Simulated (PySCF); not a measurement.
Gas-phase reaction: Ge3H8 + 2 I2 = GeI4 + 2 GeH4

Method: PySCF energies plus ideal-gas RRHO corrections (1 bar). † marks an energy on the PBE0/def2-TZVP geometry and frequencies. CCSD(T) freezes the core. All species are closed-shell singlets. B3LYP is the form with VWN-RPA correlation. I: scalar-relativistic def2 core potential, no spin-orbit coupling. Ge: all electrons, no relativistic terms. CCSD(T) isn't extrapolated to the basis-set limit. The harmonic model lacks anharmonicity and excited electronic states, which grow with temperature; levels with a mode under 35 cm⁻¹ are left out. Internal rotation in Ge3H8 is treated as a harmonic vibration of one conformer, which makes the entropy rough. Soft modes under 120 cm⁻¹ make the harmonic entropy rough for GeI4.

ΔH° and ΔS° at 298 K: B3LYP/def2-TZVP† -231 kJ, -41 J/K; BLYP/def2-TZVP† -219 kJ, -41 J/K; CCSD(T)/def2-SVP† -273 kJ, -41 J/K; HF/def2-TZVP† -264 kJ, -41 J/K.

With the heat capacities included, give log10 K (1 bar) at 600, 1400, 1800, 2000, 2500 K from B3LYP/def2-TZVP†, BLYP/def2-TZVP†, CCSD(T)/def2-SVP†, HF/def2-TZVP†.


| T (K) | B3LYP/def2-TZVP† | BLYP/def2-TZVP† | CCSD(T)/def2-SVP† | HF/def2-TZVP† |
|---|---|---|---|---|
| 600 | 17.9 | 16.8 | 21.6 | 20.7 |
| 1400 | 6.1 | 5.7 | 7.7 | 7.3 |
| 1800 | 4.1 | 3.8 | 5.3 | 5.1 |
| 2000 | 3.4 | 3.1 | 4.5 | 4.3 |
| 2500 | 2.1 | 1.8 | 3.0 | 2.8 |
